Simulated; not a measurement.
CH2O, SMILES `[CH]O` (lower singlet; H–C–O–H torsion 0°) (charge 0, multiplicity 1). This singlet lies 0.96 eV below the relaxed triplet at the level composite: frozen-core CCSD(T) with HF/cc-pVQZ and the correlation energy extrapolated as X^-3 from cc-pVTZ and cc-pVQZ, plus CCSDT(Q) minus CCSD(T) in cc-pVDZ // PBE0-D3(BJ)/def2-TZVP.

Cartesian coordinates (Å):
SMILES: [CH]O
```xyz
4

C      0.6100     0.5630    -0.0012
O     -0.6796     0.4099    -0.0088
H      1.0679    -0.4617     0.0120
H     -0.9982    -0.5112    -0.0021
```
Charge 0, spin multiplicity 1.

The restricted HF start is unstable towards unrestricted orbitals.

### Question
Give the natural occupations of the active orbitals, the CASSCF energy and the corrected energy for frozen-core fic-MRCISD+Q@CASSCF(10e,9o)/cc-pVTZ // PBE0-D3(BJ)/def2-TZVP.

### Answer

```
Quantity                                                                Value
-----------------------  ----------------------------------------------------
natural occupations      2.00, 1.98, 1.98, 1.97, 1.97, 0.03, 0.03, 0.02, 0.02
CASSCF energy                                                    -113.9482 Ha
corrected energy                                                 -114.2396 Ha
weight of the reference                                                 0.935
```
